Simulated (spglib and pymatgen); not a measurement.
Space group P2₁/m (No. 11); a = 9.337 Å, b = 3.560 Å, c = 10.532 Å, α = γ = 90.00°, β = 116.25°

```json
[
 {"atom": "Nb", "site": "2e", "symmetry": "m", "x": "0.2697", "y": "0.7500", "z": "0.3629"},
 {"atom": "Cr", "site": "2e", "symmetry": "m", "x": "0.4286", "y": "0.2500", "z": "0.1061"},
 {"atom": "Se", "site": "2e", "symmetry": "m", "x": "0.4821", "y": "0.2500", "z": "0.3657"},
 {"atom": "Se", "site": "2e", "symmetry": "m", "x": "0.3637", "y": "0.2500", "z": "0.8512"},
 {"atom": "Se", "site": "2e", "symmetry": "m", "x": "0.1672", "y": "0.2500", "z": "0.4948"},
 {"atom": "Se", "site": "2e", "symmetry": "m", "x": "0.0340", "y": "0.2500", "z": "0.2452"},
 {"atom": "Se", "site": "2e", "symmetry": "m", "x": "0.2271", "y": "0.7500", "z": "0.0879"}
]
```

### Question
Compute the powder pattern for neutron radiation (λ = 1.5401 Å).

### Answer
Simulated powder pattern, neutron, λ = 1.5401 Å (kinematic, ideal powder, no thermal factors, coherent scattering alone; the 30 strongest lines at most, above 1 %, up to 2θ = 90°):

| 2θ (°) | d (Å) | I/Imax (%) | hkl |
|---|---|---|---|
| 16.95 | 5.223 | 12 | (101) |
| 29.05 | 3.070 | 15 | (-3 0 2) |
| 31.44 | 2.843 | 9.3 | (012) |
| 31.57 | 2.831 | 100 | (-2 1 1) |
| 34.30 | 2.612 | 15 | (202) |
| 34.57 | 2.592 | 39 | (-1 0 4) |
| 41.04 | 2.197 | 33 | (310) |
| 43.11 | 2.096 | 36 | (113) |
| 43.13 | 2.095 | 16 | (-1 1 4) |
| 45.52 | 1.990 | 12 | (-3 1 4) |
| 50.93 | 1.791 | 18 | (-5 0 1) |
| 51.27 | 1.780 | 34 | (020) |
| 51.62 | 1.769 | 20 | (-3 1 5) |
| 55.29 | 1.660 | 11 | (411) |
| 55.74 | 1.647 | 9.5 | (-5 1 3) |
| 58.67 | 1.572 | 20 | (214) |
| 60.01 | 1.540 | 10 | (-3 2 2)+(-3 2 1) |
| 63.15 | 1.471 | 11 | (222) |
| 63.21 | 1.469 | 13 | (403) |
| 63.32 | 1.467 | 28 | (-1 2 4) |
| 75.18 | 1.262 | 20 | (-5 2 1) |
| 77.86 | 1.225 | 11 | (-7 1 2) |
| 78.34 | 1.219 | 8.5 | (-5 2 5) |
| 84.08 | 1.150 | 21 | (-2 3 1) |
| 85.11 | 1.139 | 9.1 | (612) |
| 85.28 | 1.137 | 9.9 | (-6 2 5) |
| 85.54 | 1.134 | 9.7 | (710) |
| 85.63 | 1.133 | 24 | (423)+(-7 1 7) |
| 89.69 | 1.092 | 11 | (330) |
| 89.90 | 1.090 | 14 | (217) |

Structure: Materials Project mp-28019, relaxed with DFT. Worked out with spglib and pymatgen to 0.01 Å.
